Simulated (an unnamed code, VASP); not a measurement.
## CdSe (Cadmoselite): VASP beside the unnamed code

One calculation is typed for both programs; each brings its own data sets and cutoff. How far apart do they land? The cell comes out of the VASP series on this material, whose earlier steps may have relaxed, scaled or displaced it; both programs get it as it stands.

Method: plane waves, with VASP 6.6.1 beside it; band structure at HSE06, in the unnamed code.

## Step 1: The starting structure

The structure is hexagonal, space group P6_3mc (No. 186). The conventional cell has a = 4.320 Å, b = 4.320 Å, c = 7.059 Å, α = 90.00°, β = 90.00°, γ = 120.00°. Cd has 4 Se at 2.64 to 2.65 Å nearest. Nearest to Se lie 4 Cd at 2.64 to 2.65 Å. Farther neighbours and most contacts between anions are not listed.

## Step 2: VASP: band structure, HSE06

Levels along a path test the potential and the projectors away from the mesh points.

Lines of VASP's logs that name or quote its potential files are left out.

File INCAR:

```
SYSTEM = CdSe
PREC = Accurate
ENCUT = 400
EDIFF = 1E-06
NELM = 100
ISMEAR = 0
SIGMA = 0.05
LREAL = .FALSE.
ALGO = Normal
LHFCALC = .TRUE.
AEXX = 0.25
GGA = PE
HFSCREEN = 0.2
LASPH = .TRUE.
NBANDS = 24
PRECFOCK = Fast
LORBIT = 11
LWAVE = .FALSE.
LCHARG = .FALSE.
KPAR = 4
```

File POSCAR:

```
CdSe
1.0
    4.3200884141      0.0000000000      0.0000000000
   -2.1600442071      3.7413063133      0.0000000000
    0.0000000000      0.0000000000      7.0588829386
Cd Se
2 2
Direct
    0.3333333333      0.6666666667      0.0007183513
    0.6666666667      0.3333333333      0.5007183513
    0.3333333333      0.6666666667      0.3760716487
    0.6666666667      0.3333333333      0.8760716487
```

File KPOINTS:

```
Automatic mesh
0
Gamma
4 4 2
0 0 0
```

File KPOINTS_OPT:

```
Line mode
6
Line-mode
Reciprocal
  0.00000000   0.00000000   0.00000000 GAMMA
  0.50000000   0.00000000   0.00000000 M

  0.50000000   0.00000000   0.00000000 M
  0.33333333   0.33333333   0.00000000 K

  0.33333333   0.33333333   0.00000000 K
  0.00000000   0.00000000   0.00000000 GAMMA

  0.00000000   0.00000000   0.00000000 GAMMA
  0.00000000   0.00000000   0.50000000 A

  0.00000000   0.00000000   0.50000000 A
  0.50000000   0.00000000   0.50000000 L

  0.50000000   0.00000000   0.50000000 L
  0.33333333   0.33333333   0.50000000 H

  0.33333333   0.33333333   0.50000000 H
  0.00000000   0.00000000   0.50000000 A

  0.50000000   0.00000000   0.50000000 L
  0.50000000   0.00000000   0.00000000 M

  0.33333333   0.33333333   0.00000000 K
  0.33333333   0.33333333   0.50000000 H
```

The projector-augmented-wave data sets are Cd and Se (PBE family, release 64).

The run is started by

```sh
$ mpirun -np 4 vasp_std
```

Numbers of over 12 decimals in the logs are rounded to 6 here.

The program printed:

```text
[banner, memory and clock lines left out]
running    4 mpi-ranks, on    1 nodes
 distrk:  each k-point on    1 cores,    4 groups
 distr:  one band on    1 cores,    1 groups

 POSCAR found type information on POSCAR CdSe
 POSCAR found :  2 types and       4 ions
 LDA part: xc-table for (Slater+PW92), standard interpolation
 found WAVECAR, reading the header
 POSCAR, INCAR and KPOINTS ok, starting setup
 FFT: planning ... GRIDC
 FFT: planning ... GRID_SOFT
 FFT: planning ... GRID
 reading WAVECAR
 the WAVECAR file was read successfully
 initial charge from wavefunction
 entering main loop
       N       E                     dE             d eps       ncg     rms          rms(c)
DAV:   1    -0.136780950416E+02   -0.13678E+02   -0.10095E+00   392   0.792E+00    0.293E+00
DAV:   2    -0.136880318275E+02   -0.99368E-02   -0.82925E-02   432   0.301E+00    0.177E+00
DAV:   3    -0.136851867380E+02    0.28451E-02   -0.62494E-03   440   0.805E-01    0.108E+00
DAV:   4    -0.136844327863E+02    0.75395E-03   -0.92825E-04   432   0.250E-01    0.640E-01
DAV:   5    -0.136842442746E+02    0.18851E-03   -0.20916E-04   432   0.938E-02    0.374E-01
DAV:   6    -0.136841886321E+02    0.55643E-04   -0.35665E-05   440   0.418E-02    0.217E-01
DAV:   7    -0.136841680258E+02    0.20606E-04   -0.72644E-06   440   0.204E-02    0.124E-01
DAV:   8    -0.136841613455E+02    0.66803E-05   -0.31804E-06   432   0.125E-02    0.705E-02
DAV:   9    -0.136841594429E+02    0.19026E-05   -0.12066E-06   368   0.747E-03    0.403E-02
DAV:  10    -0.136841589840E+02    0.45889E-06   -0.48079E-07   280   0.486E-03
   1 F= -.13684159E+02 E0= -.13684159E+02  d E =-.724029E-13
 Start KPOINTS_OPT (optional k-point list driver)
k-point batch [1-8\54]
       N       E                     dE             ncg
DAV:   1     0.244017863529E+03   -0.41199E+04      384
DAV:   2    -0.181550561076E+04   -0.20595E+04      416
DAV:   3    -0.195429751159E+04   -0.13879E+03      448
DAV:   4    -0.195702875184E+04   -0.27312E+01      448
DAV:   5    -0.195705084974E+04   -0.22098E-01      464
DAV:   6    -0.195705107683E+04   -0.22709E-03      448
DAV:   7    -0.195705108030E+04   -0.34644E-05      392
DAV:   8    -0.195705108039E+04   -0.93548E-07      312
[...]
k-point batch [49-54\54]
       N       E                     dE             ncg
DAV:   1     0.200421395733E+04   -0.57521E+04      288
DAV:   2     0.475185059275E+03   -0.15290E+04      320
DAV:   3     0.383925131015E+03   -0.91260E+02      360
DAV:   4     0.382280537667E+03   -0.16446E+01      344
DAV:   5     0.382268013970E+03   -0.12524E-01      344
DAV:   6     0.382267923855E+03   -0.90116E-04      328
DAV:   7     0.382267923008E+03   -0.84654E-06      248
```

Parts of OUTCAR (step 2):

```text
ion  position               nearest neighbor table
   1  0.333  0.667  0.001-   4 2.64   4 2.64   4 2.64   3 2.65
   2  0.667  0.333  0.501-   3 2.64   3 2.64   3 2.64   4 2.65
   3  0.333  0.667  0.376-   2 2.64   2 2.64   2 2.64   1 2.65
   4  0.667  0.333  0.876-   1 2.64   1 2.64   1 2.64   2 2.65

  LATTYP: Found a hexagonal cell.
 ALAT       =     4.3200884141
 C/A-ratio  =     1.6339672391

 Subroutine GETGRP returns: Found 12 space group operations
 (whereof  6 operations were pure point group operations)

The static configuration has the point symmetry C_3v.
 The point group associated with its full space group is C_6v.

 Found      8 irreducible k-points:

   k-points           NKPTS =      8   k-points in BZ     NKDIM =     32   number of bands    NBANDS=     24

   dimension x,y,z NGX =    28 NGY =   28 NGZ =   48
   dimension x,y,z NGXF=    56 NGYF=   56 NGZF=   96

   ENCUT  =  400.0 eV  29.40 Ry    5.42 a.u.   7.04  7.04 11.51*2*pi/ulx,y,z

   NELECT =      36.0000    total number of electrons

 k-points in reciprocal lattice and weights: Automatic mesh
   0.00000000  0.00000000  0.00000000       0.031
   0.25000000  0.00000000  0.00000000       0.188
   0.50000000  0.00000000  0.00000000       0.094
   0.25000000  0.25000000  0.00000000       0.188
   0.00000000  0.00000000  0.50000000       0.031
   0.25000000  0.00000000  0.50000000       0.188
   0.50000000  0.00000000  0.50000000       0.094
   0.25000000  0.25000000  0.50000000       0.188

  exchange ACFDT corr.  =         0.00000000  see jH, gK, PRB 81, 115126

 average (electrostatic) potential at core
       1 -33.6200       2 -33.6200       3 -52.7741       4 -52.7741

 E-fermi :   0.4808

 k-point     1 :       0.0000    0.0000    0.0000
  band No.  band energies     occupation
    ...
     14      -0.5634      2.00000
     15      -0.5634      2.00000
     16       0.1866      2.00000
     17       0.2362      2.00000
     18       0.2362      2.00000
     19       1.8405      0.00000
     20       3.4387      0.00000
     21       7.1562      0.00000
     22       7.1562      0.00000
     23       7.4401      0.00000
    ...

 k-point     2 :       0.2500    0.0000    0.0000
  band No.  band energies     occupation
    ...
     14      -2.3637      2.00000
     15      -1.9354      2.00000
     16      -1.1860      2.00000
     17      -0.2952      2.00000
     18      -0.1660      2.00000
     19       3.7706      0.00000
     20       4.7304      0.00000
     21       6.4037      0.00000
     22       7.1780      0.00000
     23       7.7601      0.00000
    ...

 k-point     3 :       0.5000    0.0000    0.0000
  band No.  band energies     occupation
    ...
     14      -3.5561      2.00000
     15      -2.5417      2.00000
     16      -1.7005      2.00000
     17      -1.1449      2.00000
     18      -0.5537      2.00000
     19       4.4609      0.00000
     20       4.5232      0.00000
     21       5.9000      0.00000
     22       7.5084      0.00000
     23       7.7267      0.00000
    ...

  energy-cutoff  :      400.00
  volume of cell :      114.09
      direct lattice vectors                 reciprocal lattice vectors
     4.320088414  0.000000000  0.000000000     0.231476744  0.133643160  0.000000000
    -2.160044207  3.741306313  0.000000000     0.000000000  0.267286321  0.000000000
     0.000000000  0.000000000  7.058882939     0.000000000  0.000000000  0.141665474

 POSITION                                       TOTAL-FORCE (eV/Angst)
 -----------------------------------------------------------------------------------
     -0.00000      2.49420      0.00507        -0.000000     -0.000000      0.009034
      2.16004      1.24710      3.53451         0.000000      0.000000      0.009034
     -0.00000      2.49420      2.65465         0.000000     -0.000000     -0.009034
      2.16004      1.24710      6.18409         0.000000      0.000000     -0.009034
 -----------------------------------------------------------------------------------
    total drift:                               -0.000020      0.000012     -0.000833

  FREE ENERGIE OF THE ION-ELECTRON SYSTEM (eV)
  ---------------------------------------------------
  free  energy   TOTEN  =       -13.6841589840 eV

  energy  without entropy=      -13.6841589840  energy(sigma->0) =      -13.68415898

 total charge
# of ion       s       p       d       tot
------------------------------------------
    1        0.410   0.303   9.594  10.307
    2        0.410   0.303   9.594  10.307
    3        1.447   2.459   0.019   3.926
    4        1.447   2.459   0.019   3.926
--------------------------------------------------
tot          3.714   5.525  19.227  28.466

[... 3 further parts left out ...]
```

Spin-orbit coupling is off here; it would split degenerate levels, and it lifts a valence top of Se p states by about 0.1 eV.

(Continued in part 2 of 2.)

[Lines on the potential files, build, host, timing and source positions are cut from VASP's logs without a mark.]

[Logs are printed without paths, hosts, clocks, repeated set-up lines and the standing remarks that a program may print on its own settings, such as how far it seeks lower states.]

[Hosts, paths, dates, database ids (printed as entryN), source tags and the programs' standing remarks are cut or masked in the printed files.]
